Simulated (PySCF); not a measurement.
C2H2BFO2, SMILES O=C1COB1F. Atoms are numbered in the order given.

```xyz
8

O      1.2125    -1.6956     0.0000
C      0.3886    -0.8281     0.0000
C     -1.1658    -0.8458     0.0000
O     -1.2068     0.6190     0.0000
B      0.1443     0.7826     0.0000
F      0.7964     1.9182     0.0000
H     -1.6360    -1.2601    -0.9059
H     -1.6360    -1.2601     0.9059
```

The structure is a stationary point at B3LYP-D3(BJ)/def2-SVP. The structure was generated by enumeration, and PubChem lists no compound with its InChIKey, so it may never have been made.

These are ωB97X/def2-TZVP in PySCF values and carry that method's errors.

ESP charges are fitted to the potential on shells at 1.4 to 2.0 van der Waals radii. Atomic charges (e):

| atom | Mulliken | Löwdin | IAO | meta-Löwdin | ESP fit |
|---|---|---|---|---|---|
| O1 | -0.26 | 0.18 | -0.34 | -0.34 | -0.42 |
| C2 | ___ | -0.23 | 0.25 | 0.27 | 0.31 |
| C3 | 0.00 | -0.16 | -0.10 | -0.04 | -0.04 |
| O4 | -0.29 | 0.36 | -0.43 | -0.39 | -0.37 |
| B5 | ___ | -0.77 | 0.59 | 0.51 | 0.53 |
| F6 | ___ | 0.36 | -0.29 | -0.27 | -0.24 |
| H7 | 0.13 | 0.13 | 0.16 | 0.13 | 0.11 |
| H8 | 0.13 | 0.13 | 0.16 | 0.13 | 0.11 |

Problem. What belongs in the gaps? (An estimate is asked for; the answer gives what the named calculation found.)

Solution. 
- C2, Mulliken: 0.03
- B5, Mulliken: 0.48
- F6, Mulliken: -0.22

Computed Mayer and Wiberg (Löwdin basis) orders of the bonds:
| bond | Mayer | Wiberg |
|---|---|---|
| O1–C2 | 2.09 | 2.77 |
| C2–C3 | 0.92 | 1.10 |
| C3–O4 | 0.94 | 1.24 |
| C2–B5 | 0.91 | 1.03 |
| O4–B5 | 1.32 | 1.85 |
| B5–F6 | 1.21 | 2.14 |
| C3–H7 | 0.94 | 0.88 |
| C3–H8 | 0.94 | 0.88 |
